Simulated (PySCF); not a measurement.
Gas-phase reaction: 2 WOCl4 + W2O6 = 4 WO2Cl2

Method: PySCF energies (xtb for GFN2) plus ideal-gas RRHO corrections (1 bar). † marks an energy on the PBE0/def2-TZVP geometry and frequencies; other levels use their own. MP2 freezes the core. All species are closed-shell singlets. W: scalar-relativistic def2 core potential, no spin-orbit coupling. W2O6: computed as isolated molecules; such fragments, hydroxides, amides, oligomers or adducts are transient or little studied in the gas. MP2 isn't extrapolated to the basis-set limit.

MP2/def2-TZVPP† gives ΔH°(298 K) = -219 kJ.

What do PBE0/def2-QZVP†, GFN2-xTB, PBE0/def2-SVP† give?

PBE0/def2-QZVP†: -171 kJ; GFN2-xTB: 62 kJ; PBE0/def2-SVP†: -179 kJ. For scale, ΔH°(298 K) is -219 kJ at this level, -164 kJ at ωB97M-V/def2-TZVP†, and runs from -265 to 62 kJ over the 17 levels computed.
